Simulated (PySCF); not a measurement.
Gas-phase reaction: 3 SnH2Cl2 → 2 SnH3Cl + SnCl2 + 2 Cl

Method: PySCF energies plus ideal-gas RRHO corrections (1 bar). † marks an energy on the PBE0/def2-TZVP geometry and frequencies. CCSD(T) freezes the core. Open shells (unrestricted): Cl (multiplicity 2, electronic degeneracy 6); the rest are closed-shell singlets. Spin-orbit splitting is ignored; it lowers the true energy and changes the entropy of Cl. B3LYP is the form with VWN-RPA correlation. Sn: scalar-relativistic def2 core potential, no spin-orbit coupling. SnH2Cl2, SnH3Cl: computed as isolated molecules; such fragments, hydroxides, amides, oligomers or adducts are transient or little studied in the gas. CCSD(T) isn't extrapolated to the basis-set limit; its ΔH°(298 K) is 496.8 kJ in def2-SVP and 529.1 kJ in def2-TZVPP. The harmonic model lacks anharmonicity and excited electronic states, which grow with temperature; levels with a mode under 35 cm⁻¹ are left out. Soft modes under 120 cm⁻¹ make the harmonic entropy rough for SnH2Cl2, SnCl2.

ΔH° and ΔS° at 298 K: B3LYP/def2-TZVP† 492 kJ, 251 J/K; CCSD(T)/def2-SVP† 497 kJ, 251 J/K; CCSD(T)/def2-TZVPP† 529 kJ, 251 J/K.

### Question
With the heat capacities included, give log10 K (1 bar) at 800, 1200, 1400, 2000, 2500 K from B3LYP/def2-TZVP†, CCSD(T)/def2-SVP†, CCSD(T)/def2-TZVPP†.

### Answer
```
T (K)  B3LYP/def2-TZVP†  CCSD(T)/def2-SVP†  CCSD(T)/def2-TZVPP†
-----  ----------------  -----------------  -------------------
800               -19.1              -19.4                -21.5
1200               -8.5               -8.7                -10.1
1400               -5.5               -5.7                 -6.9
2000               -0.1               -0.2                 -1.0
2500                2.4                2.3                  1.6
```
